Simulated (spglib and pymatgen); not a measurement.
## BaPr2Ti3O10: a form to analyse

```cif
data_Ba4O40Pr8Ti12
_chemical_formula_sum 'Ba4 Pr8 Ti12 O40'
_space_group_name_H-M_alt 'Cmcm'
_space_group_IT_number 63
_space_group_name_Hall '-C 2c 2'
_cell_length_a 3.93427
_cell_length_b 28.66199
_cell_length_c 7.70464
_cell_angle_alpha 90.000
_cell_angle_beta 90.000
_cell_angle_gamma 90.000
loop_
_atom_site_label
_atom_site_type_symbol
_atom_site_symmetry_multiplicity
_atom_site_Wyckoff_symbol
_atom_site_fract_x
_atom_site_fract_y
_atom_site_fract_z
_atom_site_occupancy
Ba1 Ba 4 c 0.00000 0.25930 0.25000 1
Pr1 Pr 4 c 0.00000 0.42740 0.25000 1
Pr2 Pr 4 c 0.00000 0.57960 0.25000 1
Ti1 Ti 8 f 0.00000 0.14580 0.50410 1
Ti2 Ti 4 a 0.00000 0.00000 0.00000 1
O1 O 8 f 0.00000 0.20680 0.54270 1
O2 O 8 f 0.00000 0.36900 0.00710 1
O3 O 4 c 0.00000 0.01600 0.75000 1
O4 O 8 f 0.00000 0.06630 0.04960 1
O5 O 4 c 0.00000 0.12320 0.75000 1
O6 O 4 b 0.00000 0.50000 0.00000 1
O7 O 4 c 0.00000 0.14460 0.25000 1
```

Task: Treat the ions as point charges Ba +2, Pr +3, Ti +4, O -2: what are the Madelung potentials and the lattice sum per formula unit?

Result: Ewald energy -605.32 eV per BaPr2Ti3O10 (-58404 kJ/mol). Potentials: Ba (4c) -25.59 V, Pr (4c at 0.000, 0.427, 0.250) -24.72 V, Pr (4c at 0.000, 0.580, 0.250) -25.06 V, Ti (8f) -46.06 V, Ti (4a) -39.71 V, O (8f at 0.000, 0.207, 0.543) 16.51 V, O (8f at 0.000, 0.369, 0.007) 23.86 V, O (4c at 0.000, 0.016, 0.750) 29.77 V, O (8f at 0.000, 0.066, 0.050) 26.85 V, O (4c at 0.000, 0.123, 0.750) 24.63 V, O (4b) 29.71 V, O (4c at 0.000, 0.145, 0.250) 22.86 V (zero of potential: the cell average). This is the point-charge term alone, without repulsion, polarisation or covalency.

Structure: Materials Project mp-557074, relaxed with DFT. (spglib and pymatgen; tolerance 0.01 Å.)
